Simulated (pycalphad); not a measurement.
An equivalent pycalphad script:

```python
from pycalphad import Database, equilibrium, calculate, variables as v
import numpy as np
db = Database('COST507.tdb')
comps = ['TA', 'AL', 'VA']
phases = ['AL3M_D022', 'AL3TA2_H', 'AL3TA2_L', 'BCC_A2', 'FCC_A1', 'LIQUID', 'SIGMA']
eq = equilibrium(db, comps, phases, {v.X('AL'): 0.183, v.T: np.arange(3050, 499, -50), v.P: 101325, v.N: 1}, output=['HM', 'SM'])
```

Source of the numbers: pycalphad with the COST 507 light-alloy database (1999); pressure 1 atm. No gas phase is included, though pure Al would boil below 2777 °C. The data set is of 1999 and partly superseded. Amounts are mole fractions of atoms. Diffusion is slow at the low end, where real alloys seldom reach equilibrium.

Results at three of the temperatures:

```
T = 3050.00 K, P = 101325 Pa, N = 1 mol of atoms
G = -255808 J/mol, H = 100993 J/mol, S = 116.98 J/(mol K)  (SER reference)
chemical potentials (J/mol): Ta -247619, Al -292366
phase             fraction      x(Ta)      x(Al)
LIQUID              1.0000     0.8170     0.1830
```

```
T = 1750.00 K, P = 101325 Pa, N = 1 mol of atoms
G = -124371 J/mol, H = 26907 J/mol, S = 86.44 J/(mol K)  (SER reference)
chemical potentials (J/mol): Ta -117169, Al -156524
phase             fraction      x(Ta)      x(Al)
SIGMA               0.5807     0.7288     0.2712
BCC_A2              0.4193     0.9392     0.0608
```

```
T = 650.00 K, P = 101325 Pa, N = 1 mol of atoms
G = -43067 J/mol, H = -5809 J/mol, S = 57.32 J/(mol K)  (SER reference)
chemical potentials (J/mol): Ta -30953, Al -97150
phase             fraction      x(Ta)      x(Al)
SIGMA               0.6831     0.7333     0.2667
BCC_A2              0.3169     0.9974     0.0026
```

Changes of the phase set, refined by bisection:

```tsv
T (°C)	phases above	phases below
2651.4	LIQUID	BCC_A2 + LIQUID
1997.3	BCC_A2 + LIQUID	BCC_A2 + SIGMA
```

Database names, with the compositions (at.%) that they take in these runs: SIGMA: Ta 72 Al 27. BCC_A2 is bcc.
